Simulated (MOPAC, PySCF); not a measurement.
C₂H₃NO, SMILES `NC=C=O` (H–N–C–C torsion 63°), neutral singlet in the gas phase. 

Cartesian coordinates (Å):
```xyz
7

N     -1.1491    -0.0707    -0.0392
C      0.1332     0.5724    -0.0044
C      1.2481    -0.1273     0.0459
O      2.2124    -0.7747     0.0900
H     -1.3513    -0.6132     0.7894
H     -1.2938    -0.6389    -0.8626
H      0.2005     1.6524    -0.0191
```
Charge 0, spin multiplicity 1.

All levels are single points at this geometry (B3LYP-D3(BJ)/def2-TZVP); Pople sets use spherical d functions. Orbital energies aren't observables, and empty levels follow the basis.

AM1 in MOPAC gives gap (eV) = 9.58.

### Question
Estimate the gap (eV) from each of these levels: B3LYP-D3(BJ)/def2-TZVP in PySCF; M06-2X/def2-TZVP in PySCF; PBE-D3(BJ)/def2-TZVP in PySCF; B3LYP/3-21G in PySCF; B3LYP/6-311+G** in PySCF; BP86/6-31G* in PySCF; PBE/6-31G* in PySCF; HF/3-21G in PySCF; HF/STO-3G in PySCF; PM3 in MOPAC; PM6 in MOPAC; PM7 in MOPAC.

### Answer

```
level                            gap (eV)
-------------------------------  --------
B3LYP-D3(BJ)/def2-TZVP in PySCF      5.20
M06-2X/def2-TZVP in PySCF            7.98
PBE-D3(BJ)/def2-TZVP in PySCF        3.31
B3LYP/3-21G in PySCF                 5.17
B3LYP/6-311+G** in PySCF             5.13
BP86/6-31G* in PySCF                 3.32
PBE/6-31G* in PySCF                  3.31
HF/3-21G in PySCF                   12.97
HF/STO-3G in PySCF                  14.22
PM3 in MOPAC                         9.44
PM6 in MOPAC                         9.19
PM7 in MOPAC                         9.37
```
